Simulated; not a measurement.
Input (B3LYP/6-31G*):

Input for the program:
```yaml
crystal:
  periodic: [false, false, false]
  atoms:
    - {symbol: C, position_ang: [2.55451909, 0.04948691, -0.59393386]}
    - {symbol: C, position_ang: [1.15372963, 0.48838237, -0.85960052]}
    - {symbol: C, position_ang: [0.08696528, -0.19787633, 0.02682769]}
    - {symbol: C, position_ang: [0.28961654, 0.16347768, 1.50573118]}
    - {symbol: C, position_ang: [-1.32966319, 0.14535769, -0.47395682]}
    - {symbol: C, position_ang: [-2.46324367, -0.61705517, 0.22171134]}
    - {symbol: H, position_ang: [3.39564593, 0.71870570, -0.74353733]}
    - {symbol: H, position_ang: [2.77592143, -0.99816511, -0.40709743]}
    - {symbol: H, position_ang: [1.07368557, 1.57984167, -0.74547105]}
    - {symbol: H, position_ang: [0.89543893, 0.28830135, -1.91763132]}
    - {symbol: H, position_ang: [0.22420699, -1.28629188, -0.08060243]}
    - {symbol: H, position_ang: [1.31381562, -0.05851101, 1.82491013]}
    - {symbol: H, position_ang: [-0.39242471, -0.38936697, 2.16027553]}
    - {symbol: H, position_ang: [0.11597167, 1.23564973, 1.66985783]}
    - {symbol: H, position_ang: [-1.37731564, -0.05878250, -1.55295932]}
    - {symbol: H, position_ang: [-1.49466627, 1.22760893, -0.36269500]}
    - {symbol: H, position_ang: [-2.31951560, -1.70175608, 0.13846638]}
    - {symbol: H, position_ang: [-2.53064288, -0.37204808, 1.28722389]}
    - {symbol: H, position_ang: [-3.43166290, -0.37582486, -0.23141411]}
basis:
  gaussian:
    orbitals: 6-31G*
hamiltonian:
  xc: {name: B3LYP}
magnetization: {spin_polarized: true, initial_magnetization: 1}
phonons: {temperatures: {t_min: 298.15, t_max: 298.15, t_step: 100}}
```

Output:

```
Functional definition: B3LYP
integrals: 0.09 GiB planned
1438 factors; integrals over basis functions are off by at most 4.2e-4 eV
mean field: 0.90 GiB planned
mean field evaluation 1: about -6422.9286 eV, gradient 4.5e1 eV
mean field evaluation 2: about -6419.3574 eV, gradient 5.2e1 eV
mean field evaluation 4: about -6433.0570 eV, gradient 1.9e0 eV
mean field evaluation 8: about -6433.0891 eV, gradient 7.2e-2 eV
mean field evaluation 16: about -6433.0891 eV, gradient 6.0e-5 eV
mean field -6433.08911186 eV, -236.4116643564 hartree, gradient 6.0e-5 eV, S^2 0.753893; 0 other end points of the search recorded, 0 dependent functions left out
the calculation of the forces begins
reference -6433.08934177 eV, -236.4116728055 hartree; 25, 24 occupied and 91, 92 virtual orbitals, 1438 factors
these checks for a lower state are left out or cut short: stability, starts, cluster_reference, orbital_swaps, neighbouring_geometries, increment
integrals: 0.09 GiB planned
1438 factors; integrals over basis functions are off by at most 4.2e-4 eV
mean field: 0.90 GiB planned
mean field -6433.08893446 eV, -236.4116578371 hartree, gradient 1.2e-6 eV, S^2 0.753889; 0 other end points of the search recorded, 0 dependent functions left out
the calculation of the forces begins
reference -6433.08916436 eV, -236.4116662859 hartree; 25, 24 occupied and 91, 92 virtual orbitals, 1438 factors
these checks for a lower state are left out or cut short: stability, starts, cluster_reference, orbital_swaps, neighbouring_geometries, increment
integrals: 0.09 GiB planned
1438 factors; integrals over basis functions are off by at most 4.2e-4 eV
mean field: 0.90 GiB planned
mean field -6433.08894881 eV, -236.4116583644 hartree, gradient 1.1e-6 eV, S^2 0.753898; 0 other end points of the search recorded, 0 dependent functions left out
the calculation of the forces begins
reference -6433.08917873 eV, -236.4116668138 hartree; 25, 24 occupied and 91, 92 virtual orbitals, 1438 factors
these checks for a lower state are left out or cut short: stability, starts, cluster_reference, orbital_swaps, neighbouring_geometries, increment
integrals: 0.09 GiB planned
1438 factors; integrals over basis functions are off by at most 4.2e-4 eV
mean field: 0.90 GiB planned
mean field evaluation 32: about -6433.0889 eV, gradient 8.3e-2 eV
mean field -6433.08893288 eV, -236.4116577791 hartree, gradient 2.0e-6 eV, S^2 0.753894; 0 other end points of the search recorded, 0 dependent functions left out
the calculation of the forces begins
reference -6433.08916280 eV, -236.4116662284 hartree; 25, 24 occupied and 91, 92 virtual orbitals, 1438 factors
these checks for a lower state are left out or cut short: stability, starts, cluster_reference, orbital_swaps, neighbouring_geometries, increment
integrals: 0.09 GiB planned
1438 factors; integrals over basis functions are off by at most 4.1e-4 eV
mean field: 0.90 GiB planned
mean field -6433.08893039 eV, -236.4116576876 hartree, gradient 1.9e-6 eV, S^2 0.753893; 0 other end points of the search recorded, 0 dependent functions left out
the calculation of the forces begins
reference -6433.08916030 eV, -236.4116661365 hartree; 25, 24 occupied and 91, 92 virtual orbitals, 1438 factors
these checks for a lower state are left out or cut short: stability, starts, cluster_reference, orbital_swaps, neighbouring_geometries, increment
integrals: 0.09 GiB planned
1438 factors; integrals over basis functions are off by at most 4.2e-4 eV
mean field: 0.90 GiB planned
mean field -6433.08908232 eV, -236.4116632708 hartree, gradient 1.3e-6 eV, S^2 0.753888; 0 other end points of the search recorded, 0 dependent functions left out
the calculation of the forces begins
reference -6433.08931223 eV, -236.4116717200 hartree; 25, 24 occupied and 91, 92 virtual orbitals, 1438 factors
these checks for a lower state are left out or cut short: stability, starts, cluster_reference, orbital_swaps, neighbouring_geometries, increment
integrals: 0.09 GiB planned
1438 factors; integrals over basis functions are off by at most 4.2e-4 eV
mean field: 0.90 GiB planned
mean field -6433.08908844 eV, -236.4116634959 hartree, gradient 1.1e-6 eV, S^2 0.753898; 0 other end points of the search recorded, 0 dependent functions left out
the calculation of the forces begins
reference -6433.08931835 eV, -236.4116719449 hartree; 25, 24 occupied and 91, 92 virtual orbitals, 1438 factors
these checks for a lower state are left out or cut short: stability, starts, cluster_reference, orbital_swaps, neighbouring_geometries, increment
integrals: 0.09 GiB planned
1438 factors; integrals over basis functions are off by at most 4.2e-4 eV
mean field: 0.90 GiB planned
mean field -6433.08896937 eV, -236.4116591201 hartree, gradient 1.7e-6 eV, S^2 0.753892; 0 other end points of the search recorded, 0 dependent functions left out
[...]
integrals: 0.09 GiB planned
1438 factors; integrals over basis functions are off by at most 4.2e-4 eV
mean field: 0.90 GiB planned
mean field evaluation 640: about -6433.0891 eV, gradient 1.2e-5 eV
mean field -6433.08909604 eV, -236.4116637750 hartree, gradient 2.9e-6 eV, S^2 0.753893; 0 other end points of the search recorded, 0 dependent functions left out
the calculation of the forces begins
reference -6433.08932596 eV, -236.4116722244 hartree; 25, 24 occupied and 91, 92 virtual orbitals, 1438 factors
these checks for a lower state are left out or cut short: stability, starts, cluster_reference, orbital_swaps, neighbouring_geometries, increment
integrals: 0.09 GiB planned
1438 factors; integrals over basis functions are off by at most 4.2e-4 eV
mean field: 0.90 GiB planned
mean field -6433.08909187 eV, -236.4116636220 hartree, gradient 8.4e-7 eV, S^2 0.753893; 0 other end points of the search recorded, 0 dependent functions left out
the calculation of the forces begins
reference -6433.08932179 eV, -236.4116720712 hartree; 25, 24 occupied and 91, 92 virtual orbitals, 1438 factors
these checks for a lower state are left out or cut short: stability, starts, cluster_reference, orbital_swaps, neighbouring_geometries, increment
integrals: 0.09 GiB planned
1438 factors; integrals over basis functions are off by at most 4.2e-4 eV
mean field: 0.90 GiB planned
mean field -6433.08909194 eV, -236.4116636244 hartree, gradient 8.4e-7 eV, S^2 0.753893; 0 other end points of the search recorded, 0 dependent functions left out
the calculation of the forces begins
reference -6433.08932185 eV, -236.4116720734 hartree; 25, 24 occupied and 91, 92 virtual orbitals, 1438 factors
these checks for a lower state are left out or cut short: stability, starts, cluster_reference, orbital_swaps, neighbouring_geometries, increment
integrals: 0.09 GiB planned
1438 factors; integrals over basis functions are off by at most 4.2e-4 eV
mean field: 0.90 GiB planned
mean field -6433.08901454 eV, -236.4116607801 hartree, gradient 1.9e-6 eV, S^2 0.753893; 0 other end points of the search recorded, 0 dependent functions left out
the calculation of the forces begins
reference -6433.08924448 eV, -236.4116692300 hartree; 25, 24 occupied and 91, 92 virtual orbitals, 1438 factors
these checks for a lower state are left out or cut short: stability, starts, cluster_reference, orbital_swaps, neighbouring_geometries, increment
integrals: 0.09 GiB planned
1438 factors; integrals over basis functions are off by at most 4.2e-4 eV
mean field: 0.90 GiB planned
mean field -6433.08901218 eV, -236.4116606932 hartree, gradient 2.0e-6 eV, S^2 0.753893; 0 other end points of the search recorded, 0 dependent functions left out
the calculation of the forces begins
reference -6433.08924207 eV, -236.4116691414 hartree; 25, 24 occupied and 91, 92 virtual orbitals, 1438 factors
these checks for a lower state are left out or cut short: stability, starts, cluster_reference, orbital_swaps, neighbouring_geometries, increment
integrals: 0.09 GiB planned
1438 factors; integrals over basis functions are off by at most 4.2e-4 eV
mean field: 0.90 GiB planned
mean field evaluation 672: about -6433.0890 eV, gradient 2.0e-6 eV
mean field -6433.08902814 eV, -236.4116612799 hartree, gradient 2.0e-6 eV, S^2 0.753893; 0 other end points of the search recorded, 0 dependent functions left out
the calculation of the forces begins
reference -6433.08925802 eV, -236.4116697278 hartree; 25, 24 occupied and 91, 92 virtual orbitals, 1438 factors
these checks for a lower state are left out or cut short: stability, starts, cluster_reference, orbital_swaps, neighbouring_geometries, increment
integrals: 0.09 GiB planned
1438 factors; integrals over basis functions are off by at most 4.2e-4 eV
mean field: 0.90 GiB planned
mean field -6433.08902947 eV, -236.4116613287 hartree, gradient 1.9e-6 eV, S^2 0.753893; 0 other end points of the search recorded, 0 dependent functions left out
the calculation of the forces begins
reference -6433.08925941 eV, -236.4116697790 hartree; 25, 24 occupied and 91, 92 virtual orbitals, 1438 factors
these checks for a lower state are left out or cut short: stability, starts, cluster_reference, orbital_swaps, neighbouring_geometries, increment
integrals: 0.09 GiB planned
1438 factors; integrals over basis functions are off by at most 4.2e-4 eV
mean field: 0.90 GiB planned
mean field -6433.08909234 eV, -236.4116636390 hartree, gradient 7.5e-7 eV, S^2 0.753893; 0 other end points of the search recorded, 0 dependent functions left out
the calculation of the forces begins
reference -6433.08932226 eV, -236.4116720886 hartree; 25, 24 occupied and 91, 92 virtual orbitals, 1438 factors
these checks for a lower state are left out or cut short: stability, starts, cluster_reference, orbital_swaps, neighbouring_geometries, increment
integrals: 0.09 GiB planned
1438 factors; integrals over basis functions are off by at most 4.2e-4 eV
mean field: 0.90 GiB planned
mean field -6433.08909237 eV, -236.4116636400 hartree, gradient 7.6e-7 eV, S^2 0.753893; 0 other end points of the search recorded, 0 dependent functions left out
the calculation of the forces begins
reference -6433.08932226 eV, -236.4116720887 hartree; 25, 24 occupied and 91, 92 virtual orbitals, 1438 factors
these checks for a lower state are left out or cut short: stability, starts, cluster_reference, orbital_swaps, neighbouring_geometries, increment
integrals: 0.09 GiB planned
1438 factors; integrals over basis functions are off by at most 4.2e-4 eV
mean field: 0.90 GiB planned
mean field -6433.08908067 eV, -236.4116632100 hartree, gradient 8.6e-7 eV, S^2 0.753893; 0 other end points of the search recorded, 0 dependent functions left out
the calculation of the forces begins
reference -6433.08931055 eV, -236.4116716583 hartree; 25, 24 occupied and 91, 92 virtual orbitals, 1438 factors
these checks for a lower state are left out or cut short: stability, starts, cluster_reference, orbital_swaps, neighbouring_geometries, increment
integrals: 0.09 GiB planned
1438 factors; integrals over basis functions are off by at most 4.2e-4 eV
mean field: 0.90 GiB planned
mean field -6433.08908149 eV, -236.4116632404 hartree, gradient 8.0e-7 eV, S^2 0.753893; 0 other end points of the search recorded, 0 dependent functions left out
the calculation of the forces begins
reference -6433.08931143 eV, -236.4116716903 hartree; 25, 24 occupied and 91, 92 virtual orbitals, 1438 factors
Total energy: -6433.08934177 eV, -236.4116728055 hartree
Atom 0 at     2.554519     0.049487    -0.593934 Å, force    -0.002931     0.000318    -0.001207 eV/Å
Atom 1 at     1.153730     0.488382    -0.859601 Å, force    -0.000475     0.000294     0.000616 eV/Å
Atom 2 at     0.086965    -0.197876     0.026828 Å, force    -0.000275    -0.000235    -0.000352 eV/Å
Atom 3 at     0.289617     0.163478     1.505731 Å, force    -0.000206     0.000179     0.000417 eV/Å
Atom 4 at    -1.329663     0.145358    -0.473957 Å, force     0.000633    -0.000472     0.000207 eV/Å
Atom 5 at    -2.463244    -0.617055     0.221711 Å, force     0.000065     0.000682     0.000185 eV/Å
Atom 6 at     3.395646     0.718706    -0.743537 Å, force     0.002723     0.002111    -0.000052 eV/Å
Atom 7 at     2.775921    -0.998165    -0.407097 Å, force     0.000536    -0.002505     0.000839 eV/Å
Atom 8 at     1.073686     1.579842    -0.745471 Å, force     0.000125     0.000029     0.000172 eV/Å
Atom 9 at     0.895439     0.288301    -1.917631 Å, force    -0.000058    -0.000131    -0.000491 eV/Å
Atom 10 at     0.224207    -1.286292    -0.080602 Å, force     0.000180    -0.000057    -0.000056 eV/Å
Atom 11 at     1.313816    -0.058511     1.824910 Å, force     0.000015    -0.000025    -0.000334 eV/Å
Atom 12 at    -0.392425    -0.389367     2.160276 Å, force    -0.000167    -0.000102    -0.000002 eV/Å
Atom 13 at     0.115972     1.235650     1.669858 Å, force     0.000014     0.000192     0.000293 eV/Å
Atom 14 at    -1.377316    -0.058783    -1.552959 Å, force     0.000152    -0.000047    -0.000286 eV/Å
Atom 15 at    -1.494666     1.227609    -0.362695 Å, force    -0.000184     0.000093    -0.000055 eV/Å
Atom 16 at    -2.319516    -1.701756     0.138466 Å, force     0.000020    -0.000324    -0.000008 eV/Å
Atom 17 at    -2.530643    -0.372048     1.287224 Å, force    -0.000026    -0.000003     0.000289 eV/Å
Atom 18 at    -3.431663    -0.375825    -0.231414 Å, force    -0.000139     0.000004    -0.000173 eV/Å
Dipole moment:    -0.033083     0.000425    -0.037800 e Å
Vibrations: 87.06 112.59 119.06 203.45 217.66 262.09 301.39 386.00 431.33 441.57 492.77 773.88 819.66 827.76 902.01 967.26 999.00 1013.43 1048.39 1091.45 1131.41 1178.59 1201.47 1251.46 1300.21 1323.49 1379.51 1394.08 1404.84 1437.20 1441.16 1486.09 1495.68 1515.00 1525.82 1529.23 1535.74 1541.15 2930.95 2993.79 3017.49 3032.14 3039.67 3044.26 3052.21 3103.72 3106.24 3114.73 3122.96 3159.02 3256.80 cm⁻¹, zero-point energy 4.745119 eV
```

The blocks after the first are displaced geometries, from whose forces the wavenumbers follow.
